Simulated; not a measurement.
## Straining Si2WN4 (monolayer): density functionals against G0W0

Does the cheap functional get the change of gap under strain right for Si2WN4 (monolayer)?

Main program and level: unnamed code; a semilocal functional, HSE06 and G0W0, plane waves, PAW.

Most raw output is cut from this account.

### 1. The structure

The cell holds 7 atoms: 1 W, 4 N and 2 Si. Its edges and angles: a = 2.914 Å, b = 2.914 Å, c = 37.200 Å, α = 90.0°, β = 90.0°, γ = 120.0°. Vacuum lies along c.

Coordinates:

```cif
data_structure
_symmetry_space_group_name_H-M 'P 1'
_symmetry_Int_Tables_number 1
_cell_length_a 2.9140
_cell_length_b 2.9140
_cell_length_c 37.2000
_cell_angle_alpha 90.000
_cell_angle_beta 90.000
_cell_angle_gamma 120.000
_cell_volume 273.55
loop_
_atom_site_label
_atom_site_type_symbol
_atom_site_fract_x
_atom_site_fract_y
_atom_site_fract_z
_atom_site_occupancy
W1 W 0.00000 0.00000 0.50000 1
N2 N 0.33333 0.66667 0.53372 1
N3 N 0.33333 0.66667 0.46628 1
Si4 Si 0.33333 0.66667 0.58070 1
Si5 Si 0.33333 0.66667 0.41930 1
N6 N 0.66667 0.33333 0.59425 1
N7 N 0.66667 0.33333 0.40575 1
```

The cell is a database's relaxed one; the positions were relaxed with PBE. The runs that relaxed it are not among those shown. Spin-orbit coupling is left out unless a step names it. The Coulomb interaction is cut off across the vacuum.

### 2. Unstrained: PBE

This step: DFT, PBE, plane waves, PAW; PAW set soft_1.

input.yaml

```yaml
crystal:
  lattice:
    - [2.9139614646, 0.0, 0.0]
    - [-1.4569807323, 2.523564654, 0.0]
    - [0.0, 0.0, 37.2]
  atoms:
    - { symbol: W, position: [0.0, 0.0, 0.5] }
    - { symbol: "N", position: [0.3333333333, 0.6666666667, 0.5337161377] }
    - { symbol: "N", position: [0.3333333333, 0.6666666667, 0.4662838623] }
    - { symbol: Si, position: [0.3333333333, 0.6666666667, 0.5806953318] }
    - { symbol: Si, position: [0.3333333333, 0.6666666667, 0.4193046682] }
    - { symbol: "N", position: [0.6666666667, 0.3333333333, 0.5942489008] }
    - { symbol: "N", position: [0.6666666667, 0.3333333333, 0.4057510992] }
  periodic: [true, true, false]
kpoints:
  mp_grid: { grid: [9, 9, 1] }
  band_path:
    path: [[0.0, 0.0, 0.0], [0.5, 0.0, 0.0], [0.3333333333, 0.3333333333, 0.0]]
    npoints: 1
hamiltonian:
  xc: pbe
  pseudopotentials: { kind: paw, paw: { folder: soft_1 } }
scf:
  occupations: { method: fermi_dirac, width: 0.02 }
  n_extra_bands: 6
output:
  eigenvalues: true
  write_density: true
  write_potential: true
  elf: true
  volumetric_format: npy
```

Run with:

```bash
$ dft run input.yaml --threads 4 --pin off --max-ram 17510MiB --backend cpu --events-out ev --progress --plain --runs-dir out
```

The job ended after 5.9 s (4 threads of Arm Neoverse V1, shared host; peak memory 0.53 GiB; 22 s of CPU time).

Numbers from this step:

```
gap                             : 2.049 eV
valence top at                  : Γ
conduction bottom at            : K
least direct gap                : 2.352 eV
cell height                     : 37.20 Å
thickness between outer atoms   : 7.012 Å
ionisation potential (top face) : 5.114 eV
electron affinity (top face)    : 3.065 eV
```

The gap is indirect, with the least direct gap 0.30 eV higher.

### 3. Unstrained: G0W0

Now the one-shot GW correction: screening in the RPA, then the self-energy of the levels asked for. This step takes PAW set soft_1 files.

This step: G0W0 on PBE, plane waves, PAW; PAW set soft_1.

input.yaml, the sections that differ from step 2:

```yaml
kpoints:
  mp_grid: { grid: [6, 6, 1] }
scf:
  occupations: { method: fixed }
gw:
  n_empty_bands: 288
  ecut_chi: 60.0
  qp_bands: [v2, c2]
  qp_kpoints: band_edges
  screening: { model: contour_deformation }
# crystal, hamiltonian: as in step 2
# output: removed
```

Run time: 2.1 min. Hardware: 4 threads; peak memory 2.4 GiB; 8.1 min of CPU time.

Numbers from this step:

| Quantity | Value |
| --- | --- |
| bands summed | 309 |
| plane waves in the screening matrix | 269 |
| q-points in the mesh | 36 |
| G0W0 gap on the mesh | 2.933 eV |
| k of the valence top | 0, 0, 0 |
| k of the conduction bottom | 0.3333, 0.3333, 0 |
| starting gap on the mesh | 2.049 eV |
| Z at the valence top | 0.7747 |
| Z at the conduction bottom | 0.7745 |
| least direct G0W0 gap on the computed points | 3.214 eV |

The gap on the mesh goes from 2.05 eV to 2.93 eV, a correction of +0.88 eV. Between the two edge states, bare exchange in place of the xc potential would open the gap by 5.26 eV, and correlation takes back 4.37 eV.

### 4. Unstrained: excitons

Light makes an electron and a hole together. The Bethe-Salpeter equation adds their screened attraction and their exchange, in a window of bands around the gap. The screening is rebuilt for this mesh, statically, with 128 empty bands and 90 eV, which need not match the G0W0 run that gave the shift.

This step: Bethe-Salpeter equation with static RPA screening on PBE, plane waves, PAW; PAW set soft_1.

input.yaml, as its differences from that of step 3:

```diff
@@ -15,3 +15,3 @@
 kpoints:
-  mp_grid: { grid: [6, 6, 1] }
+  mp_grid: { grid: [9, 9, 1] }
 hamiltonian:
@@ -22,6 +22,14 @@
 gw:
-  n_empty_bands: 288
-  ecut_chi: 60.0
-  qp_bands: [v2, c2]
-  qp_kpoints: band_edges
-  screening: { model: contour_deformation }
+  n_empty_bands: 128
+  ecut_chi: 90
+  qp_bands: [v1, c1]
+  qp_kpoints: []
+  bse:
+    transition_bands: [v2, c3]
+    qp_source: scissors
+    spin: singlet
+    broadening: 0.05
+    e_max: 6
+    de: 0.05
+    n_excitons: 12
+    scissors: 0.864
```

The job ended after 1.8 min (4 threads; peak memory 1.2 GiB; 6.7 min of CPU time).

Numbers from this step:

```yaml
lowest_singlet_exciton: 2.510 eV
binding_of_the_lowest_state_below_the_direct_gap: 0.7065 eV
first_strong_exciton_over_a_fiftieth_of_the_strongest_listed: 2.510 eV
direct_gap_of_the_transition_levels: 3.216 eV
transitions_in_the_window: 486
```

The lowest singlet stands at 2.510 eV, 0.706 eV under the least direct gap on its mesh.

### 5. Unstrained: PBE+SOC

The many-body steps leave out spin-orbit coupling, so its effect is taken from a two-component run, with twice the bands.

This step: DFT, PBE with spin-orbit coupling, plane waves, PAW; PAW set soft_1.

input.yaml, as its differences from that of step 4:

```diff
@@ -16,20 +16,15 @@
   mp_grid: { grid: [9, 9, 1] }
+  band_path:
+    path: [[0.0, 0.0, 0.0], [0.5, 0.0, 0.0], [0.3333333333, 0.3333333333, 0.0]]
+    npoints: 1
 hamiltonian:
   xc: pbe
-  pseudopotentials: { kind: paw, paw: { folder: soft_1 } }
+  pseudopotentials: { kind: paw_fr, paw: { folder: soft_1 } }
 scf:
-  occupations: { method: fixed }
-gw:
-  n_empty_bands: 128
-  ecut_chi: 90
-  qp_bands: [v1, c1]
-  qp_kpoints: []
-  bse:
-    transition_bands: [v2, c3]
-    qp_source: scissors
-    spin: singlet
-    broadening: 0.05
-    e_max: 6
-    de: 0.05
-    n_excitons: 12
-    scissors: 0.864
+  occupations: { method: fermi_dirac, width: 0.02 }
+  n_extra_bands: 12
+magnetization:
+  noncollinear: true
+  spin_orbit: true
+output:
+  eigenvalues: true
```

The job ended after 32 s (4 threads; peak memory 1.5 GiB; 2 min of CPU time).

Numbers from this step:

- gap: 2.032 eV
- valence top at: Γ
- conduction bottom at: K
- least direct gap: 2.127 eV
- cell height: 37.20 Å
- thickness between outer atoms: 7.012 Å
- ionisation potential (top face): 5.114 eV
- electron affinity (top face): 3.082 eV

The gap stands −0.02 eV against PBE.

### 6. Unstrained: HSE06

HSE06 mixes in a quarter of exact exchange at short range. Exchange couples all pairs of k points, which makes a full band path dear, so levels are read on the mesh and at chosen points.

This step: DFT, HSE06, plane waves, PAW; PAW set soft_1.

input.yaml, the sections that differ from step 5:

```yaml
kpoints:
  mp_grid: { grid: [6, 6, 1] }
  band_path:
    path: [[0.0, 0.0, 0.0], [0.5, 0.0, 0.0], [0.3333333333, 0.3333333333, 0.0]]
    npoints: 1
hamiltonian:
  xc: hse06
  pseudopotentials: { kind: paw, paw: { folder: soft_1 } }
scf:
  occupations: { method: fixed }
  n_extra_bands: 6
# crystal, output: as in step 5
# magnetization: removed
```

Wall time 57 s (4 threads); peak memory 3.5 GiB; 3.5 min of CPU time.

This step gave:

```
gap                             : 2.611 eV
valence top at                  : Γ
conduction bottom at            : K
least direct gap                : 2.918 eV
ionisation potential (top face) : 5.602 eV
electron affinity (top face)    : 2.991 eV
```

The gap stands +0.56 eV against PBE.

### 7. Biaxial in xy +0.5 %: PBE

This step: DFT, PBE, plane waves, PAW; PAW set soft_1.

The cell differs from the one that the last finished run ended in (a 2.914 → 2.929 Å, b 2.914 → 2.929 Å).

input.yaml

```yaml
crystal:
  lattice:
    - [2.9285312719, 0.0, 0.0]
    - [-1.464265636, 2.5361824773, 0.0]
    - [0.0, 0.0, 37.2]
  atoms:
    - { symbol: W, position: [0.0, 0.0, 0.5] }
    - { symbol: "N", position: [0.3333333333, 0.6666666667, 0.5335897302] }
    - { symbol: "N", position: [0.3333333333, 0.6666666667, 0.4664102698] }
    - { symbol: Si, position: [0.3333333333, 0.6666666667, 0.5805999029] }
    - { symbol: Si, position: [0.3333333333, 0.6666666667, 0.4194000971] }
    - { symbol: "N", position: [0.6666666667, 0.3333333333, 0.5940010008] }
    - { symbol: "N", position: [0.6666666667, 0.3333333333, 0.4059989992] }
  periodic: [true, true, false]
kpoints:
  mp_grid: { grid: [9, 9, 1] }
  band_path:
    path: [[0.0, 0.0, 0.0], [0.5, 0.0, 0.0], [0.3333333333, 0.3333333333, 0.0]]
    npoints: 1
hamiltonian:
  xc: pbe
  pseudopotentials: { kind: paw, paw: { folder: soft_1 } }
scf:
  occupations: { method: fermi_dirac, width: 0.02 }
  n_extra_bands: 6
output:
  eigenvalues: true
```

Run time: 4.9 s. Hardware: 4 threads; peak memory 0.52 GiB; 18 s of CPU time.

Numbers from this step:

| Item | Value |
| --- | --- |
| gap | 1.918 eV |
| valence top at | Γ |
| conduction bottom at | K |
| least direct gap | 2.271 eV |
| ionisation potential (top face) | 5.062 eV |
| electron affinity (top face) | 3.145 eV |

The gap is indirect, with the least direct gap 0.35 eV higher.

### 8. Biaxial in xy +0.5 %: G0W0

This step: G0W0 on PBE, plane waves, PAW; PAW set soft_1.

input.yaml, the sections that differ from step 7:

```yaml
kpoints:
  mp_grid: { grid: [6, 6, 1] }
scf:
  occupations: { method: fixed }
gw:
  n_empty_bands: 288
  ecut_chi: 60.0
  qp_bands: [v2, c2]
  qp_kpoints: band_edges
  screening: { model: contour_deformation }
# crystal, hamiltonian: as in step 7
# output: removed
```

Elapsed: 2.2 min, on 4 threads; peak memory 2.4 GiB; 8.2 min of CPU time.

This step gave:

* bands summed: 309
* plane waves in the screening matrix: 269
* G0W0 gap on the mesh: 2.781 eV
* k of the valence top: 0, 0, 0
* k of the conduction bottom: 0.3333, 0.3333, 0
* starting gap on the mesh: 1.917 eV
* least direct G0W0 gap on the computed points: 3.113 eV

The gap on the mesh goes from 1.92 eV to 2.78 eV, a correction of +0.86 eV. Between the two edge states, bare exchange in place of the xc potential would open the gap by 5.18 eV, and correlation takes back 4.31 eV.

### 9. Biaxial in xy +0.5 %: excitons

This step: Bethe-Salpeter equation with static RPA screening on PBE, plane waves, PAW; PAW set soft_1.

input.yaml, as its differences from that of step 8:

```diff
@@ -15,3 +15,3 @@
 kpoints:
-  mp_grid: { grid: [6, 6, 1] }
+  mp_grid: { grid: [9, 9, 1] }
 hamiltonian:
@@ -22,6 +22,14 @@
 gw:
-  n_empty_bands: 288
-  ecut_chi: 60.0
-  qp_bands: [v2, c2]
-  qp_kpoints: band_edges
-  screening: { model: contour_deformation }
+  n_empty_bands: 129
+  ecut_chi: 90
+  qp_bands: [v1, c1]
+  qp_kpoints: []
+  bse:
+    transition_bands: [v2, c3]
+    qp_source: scissors
+    spin: singlet
+    broadening: 0.05
+    e_max: 6
+    de: 0.05
+    n_excitons: 12
+    scissors: 0.844
```

Elapsed: 1.8 min, on 4 threads; peak memory 1.2 GiB.

Numbers from this step:

* lowest singlet exciton: 2.415 eV
* binding of the lowest state below the direct gap: 0.7000 eV
* first strong exciton (over a fiftieth of the strongest listed): 2.415 eV
* direct gap of the transition levels: 3.115 eV
* transitions in the window: 486

The lowest singlet stands at 2.415 eV, 0.700 eV under the least direct gap on its mesh.

### 10. Biaxial in xy +0.5 %: PBE+SOC

This step: DFT, PBE with spin-orbit coupling, plane waves, PAW; PAW set soft_1.

input.yaml, as its differences from that of step 9:

```diff
@@ -16,20 +16,15 @@
   mp_grid: { grid: [9, 9, 1] }
+  band_path:
+    path: [[0.0, 0.0, 0.0], [0.5, 0.0, 0.0], [0.3333333333, 0.3333333333, 0.0]]
+    npoints: 1
 hamiltonian:
   xc: pbe
-  pseudopotentials: { kind: paw, paw: { folder: soft_1 } }
+  pseudopotentials: { kind: paw_fr, paw: { folder: soft_1 } }
 scf:
-  occupations: { method: fixed }
-gw:
-  n_empty_bands: 129
-  ecut_chi: 90
-  qp_bands: [v1, c1]
-  qp_kpoints: []
-  bse:
-    transition_bands: [v2, c3]
-    qp_source: scissors
-    spin: singlet
-    broadening: 0.05
-    e_max: 6
-    de: 0.05
-    n_excitons: 12
-    scissors: 0.844
+  occupations: { method: fermi_dirac, width: 0.02 }
+  n_extra_bands: 12
+magnetization:
+  noncollinear: true
+  spin_orbit: true
+output:
+  eigenvalues: true
```

It took 30 s on 4 threads; peak memory 1.5 GiB.

This step gave:

| Item | Value |
| --- | --- |
| gap | 1.902 eV |
| valence top at | Γ |
| conduction bottom at | K |
| least direct gap | 2.044 eV |
| ionisation potential (top face) | 5.063 eV |
| electron affinity (top face) | 3.161 eV |

The gap stands −0.02 eV against PBE.

### 11. Biaxial in xy +0.5 %: HSE06

This step: DFT, HSE06, plane waves, PAW; PAW set soft_1.

input.yaml, the sections that differ from step 10:

```yaml
kpoints:
  mp_grid: { grid: [6, 6, 1] }
  band_path:
    path: [[0.0, 0.0, 0.0], [0.5, 0.0, 0.0], [0.3333333333, 0.3333333333, 0.0]]
    npoints: 1
hamiltonian:
  xc: hse06
  pseudopotentials: { kind: paw, paw: { folder: soft_1 } }
scf:
  occupations: { method: fixed }
  n_extra_bands: 6
# crystal, output: as in step 10
# magnetization: removed
```

It took 58 s on 4 threads; peak memory 3.5 GiB; 3.5 min of CPU time.

This step gave:

| Quantity | Value |
| --- | --- |
| gap | 2.465 eV |
| valence top at | Γ |
| conduction bottom at | K |
| least direct gap | 2.822 eV |
| ionisation potential (top face) | 5.538 eV |
| electron affinity (top face) | 3.073 eV |

The gap stands +0.55 eV against PBE.

### 12. Biaxial in xy -4.0 %: PBE

This step: DFT, PBE, plane waves, PAW; PAW set soft_1.

The cell differs from the one that the last finished run ended in (a 2.929 → 2.797 Å, b 2.929 → 2.797 Å).

input.yaml

```yaml
crystal:
  lattice:
    - [2.797403006, 0.0, 0.0]
    - [-1.398701503, 2.4226220678, 0.0]
    - [0.0, 0.0, 37.2]
  atoms:
    - { symbol: W, position: [0.0, 0.0, 0.5] }
    - { symbol: "N", position: [0.3333333333, 0.6666666667, 0.5347388602] }
    - { symbol: "N", position: [0.3333333333, 0.6666666667, 0.4652611398] }
    - { symbol: Si, position: [0.3333333333, 0.6666666667, 0.5815026799] }
    - { symbol: Si, position: [0.3333333333, 0.6666666667, 0.4184973201] }
    - { symbol: "N", position: [0.6666666667, 0.3333333333, 0.5965200934] }
    - { symbol: "N", position: [0.6666666667, 0.3333333333, 0.4034799066] }
  periodic: [true, true, false]
kpoints:
  mp_grid: { grid: [9, 9, 1] }
  band_path:
    path: [[0.0, 0.0, 0.0], [0.5, 0.0, 0.0], [0.3333333333, 0.3333333333, 0.0]]
    npoints: 1
hamiltonian:
  xc: pbe
  pseudopotentials: { kind: paw, paw: { folder: soft_1 } }
scf:
  occupations: { method: fermi_dirac, width: 0.02 }
  n_extra_bands: 6
output:
  eigenvalues: true
```

Elapsed: 4.6 s, on 4 threads; peak memory 0.5 GiB.

This step gave:

| Property | Result |
| --- | --- |
| gap | 2.551 eV |
| valence top at | K |
| conduction bottom at | M |
| least direct gap | 3.104 eV |
| ionisation potential (top face) | 5.571 eV |
| electron affinity (top face) | 3.020 eV |

The gap is indirect, with the least direct gap 0.55 eV higher.

### 13. Biaxial in xy -4.0 %: G0W0

This step: G0W0 on PBE, plane waves, PAW; PAW set soft_1.

input.yaml, the sections that differ from step 12:

```yaml
kpoints:
  mp_grid: { grid: [6, 6, 1] }
scf:
  occupations: { method: fixed }
gw:
  n_empty_bands: 288
  ecut_chi: 60.0
  qp_bands: [v2, c2]
  qp_kpoints: band_edges
  screening: { model: contour_deformation }
# crystal, hamiltonian: as in step 12
# output: removed
```

Run time: 1.9 min. Hardware: 4 threads; peak memory 2.3 GiB; 7.4 min of CPU time.

This step gave:

```
bands summed                                 : 309
plane waves in the screening matrix          : 257
G0W0 gap on the mesh                         : 3.475 eV
k of the valence top                         : 0.3333, 0.3333, 0
k of the conduction bottom                   : 0, -0.5, 0
starting gap on the mesh                     : 2.550 eV
least direct G0W0 gap on the computed points : 4.097 eV
```

The gap on the mesh goes from 2.55 eV to 3.48 eV, a correction of +0.92 eV. Between the two edge states, bare exchange in place of the xc potential would open the gap by 6.40 eV, and correlation takes back 5.48 eV.

### 14. Biaxial in xy -4.0 %: excitons

This step: Bethe-Salpeter equation with static RPA screening on PBE, plane waves, PAW; PAW set soft_1.

input.yaml, as its differences from that of step 13:

```diff
@@ -15,3 +15,3 @@
 kpoints:
-  mp_grid: { grid: [6, 6, 1] }
+  mp_grid: { grid: [9, 9, 1] }
 hamiltonian:
@@ -22,6 +22,14 @@
 gw:
-  n_empty_bands: 288
-  ecut_chi: 60.0
-  qp_bands: [v2, c2]
-  qp_kpoints: band_edges
-  screening: { model: contour_deformation }
+  n_empty_bands: 118
+  ecut_chi: 90
+  qp_bands: [v1, c1]
+  qp_kpoints: []
+  bse:
+    transition_bands: [v2, c2]
+    qp_source: scissors
+    spin: singlet
+    broadening: 0.05
+    e_max: 7
+    de: 0.05
+    n_excitons: 12
+    scissors: 0.995
```

Wall time 90 s (4 threads); peak memory 1.1 GiB.

This step gave:

```
lowest singlet exciton                                         : 3.344 eV
binding of the lowest state below the direct gap               : 0.7548 eV
first strong exciton (over a fiftieth of the strongest listed) : 3.344 eV
direct gap of the transition levels                            : 4.099 eV
transitions in the window                                      : 326
```

The lowest singlet stands at 3.344 eV, 0.755 eV under the least direct gap on its mesh.

### 15. Biaxial in xy -4.0 %: PBE+SOC

This step: DFT, PBE with spin-orbit coupling, plane waves, PAW; PAW set soft_1.

input.yaml, as its differences from that of step 14:

```diff
@@ -16,20 +16,15 @@
   mp_grid: { grid: [9, 9, 1] }
+  band_path:
+    path: [[0.0, 0.0, 0.0], [0.5, 0.0, 0.0], [0.3333333333, 0.3333333333, 0.0]]
+    npoints: 1
 hamiltonian:
   xc: pbe
-  pseudopotentials: { kind: paw, paw: { folder: soft_1 } }
+  pseudopotentials: { kind: paw_fr, paw: { folder: soft_1 } }
 scf:
-  occupations: { method: fixed }
-gw:
-  n_empty_bands: 118
-  ecut_chi: 90
-  qp_bands: [v1, c1]
-  qp_kpoints: []
-  bse:
-    transition_bands: [v2, c2]
-    qp_source: scissors
-    spin: singlet
-    broadening: 0.05
-    e_max: 7
-    de: 0.05
-    n_excitons: 12
-    scissors: 0.995
+  occupations: { method: fermi_dirac, width: 0.02 }
+  n_extra_bands: 12
+magnetization:
+  noncollinear: true
+  spin_orbit: true
+output:
+  eigenvalues: true
```

Elapsed: 32 s, on 4 threads; peak memory 1.4 GiB.

Numbers from this step:

| Quantity | Value |
| --- | --- |
| gap | 2.361 eV |
| valence top at | K |
| conduction bottom at | M |
| least direct gap | 2.900 eV |
| ionisation potential (top face) | 5.386 eV |
| electron affinity (top face) | 3.025 eV |

The gap stands −0.19 eV against PBE.

[end of part 1 of 2]

[Paths, hosts, dates, memory and timing lines, banners, echoed tables and standing remarks are left out of the program output.]

[Logs are printed without paths, hosts, clocks, repeated set-up lines and the standing remarks that a program may print on its own settings, such as how far it seeks lower states.]

[Runs of the session that timed out or met a known fault of the program may be left out.]

[Cells called generated may have been cut or substituted from an entry of the Crystallography Open Database or the Materials Project.]

[Hosts, paths, dates, database ids (printed as entryN), source tags and the programs' standing remarks are cut or masked in the printed files.]
